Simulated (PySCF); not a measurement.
Gas-phase reaction: 2 CuF + Br2 → 2 CuBr + F2

Method: PySCF energies (xtb for GFN2) plus ideal-gas RRHO corrections (1 bar). † marks an energy on the PBE0/def2-TZVP geometry and frequencies; other levels use their own. MP2 and CCSD(T) freeze the core. 6-31G* has spherical d functions here. All species are closed-shell singlets. B3LYP is the form with VWN-RPA correlation. Br, Cu: all electrons, no relativistic terms. MP2 isn't extrapolated to the basis-set limit. CCSD(T) isn't extrapolated to the basis-set limit. Warning, large T1 diagnostic: CuBr, CuF (CCSD(T)/def2-SVP†).

```json
[
 {"level": "B3LYP/def2-TZVP†", "ΔH°(298 K), kJ": "197"},
 {"level": "BLYP/def2-TZVP†", "ΔH°(298 K), kJ": "___"},
 {"level": "CCSD(T)/def2-SVP†", "ΔH°(298 K), kJ": "___"},
 {"level": "GFN2-xTB", "ΔH°(298 K), kJ": "301"},
 {"level": "HF/6-31G*", "ΔH°(298 K), kJ": "___"},
 {"level": "MP2/def2-TZVPP†", "ΔH°(298 K), kJ": "211"},
 {"level": "ωB97X-V/def2-TZVP†", "ΔH°(298 K), kJ": "188"}
]
```

Q: Fill in the missing entries.

A: 
- BLYP/def2-TZVP†, ΔH°(298 K), kJ: 206
- CCSD(T)/def2-SVP†, ΔH°(298 K), kJ: 140
- HF/6-31G*, ΔH°(298 K), kJ: 159
